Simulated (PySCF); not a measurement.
Gas-phase reaction: 2 Br2 + 4 SnCl3 ⇌ SnBr4 + 3 SnCl4

Computed with PySCF (xtb for GFN2) and rigid-rotor harmonic-oscillator thermochemistry at 1 bar. † marks an energy on the PBE0/def2-TZVP geometry and frequencies; other levels use their own. Open shells (unrestricted): SnCl3 (multiplicity 2); the rest are closed-shell singlets. GFN2 has no spin-polarisation term. B3LYP is the form with VWN-RPA correlation. Sn: scalar-relativistic def2 core potential, no spin-orbit coupling. Br: all electrons, no relativistic terms. SnCl3: computed as isolated molecules; such fragments, hydroxides, amides, oligomers or adducts are transient or little studied in the gas.

GFN2-xTB gives ΔH°(298 K) = -256 kJ.

Task: What do ωB97X-V/def2-TZVP†, B3LYP/def2-TZVP†, r2SCAN/def2-TZVP† give?

Result: ωB97X-V/def2-TZVP†: -830 kJ; B3LYP/def2-TZVP†: -674 kJ; r2SCAN/def2-TZVP†: -752 kJ. For scale, ΔH°(298 K) is -256 kJ at this level, -800 kJ at ωB97M-V/def2-TZVP†, and runs from -897 to -256 kJ over the 17 levels computed († marks an energy on the PBE0/def2-TZVP geometry).
